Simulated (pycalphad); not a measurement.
Computed with pycalphad from the COST 507 light-alloy database (1999), at 1 atm. The data set is of 1999 and partly superseded. Phase fractions are per mole of atoms.

Alloy Zr-11.55Al (at.%). At 1677 °C the liquid holds 13.1 and the BCC_A2 solid 4.89 at.% Al; the final invariant liquid holds 29.8 at.%.

Question: Use the Scheil equation x_L = x₀ f_L^(k−1) with a constant partition coefficient to estimate the liquid left at the invariant point, and compare with a stepwise Scheil-Gulliver run on the full database.

Answer: k = 0.37, so f_L = (29.8/11.55)^(1/(k − 1)) ≈ 0.22. The stepwise run (steps of 4 K), in which k changes along the path, leaves 0.11 at 1376 °C.

BCC_A2 is bcc.
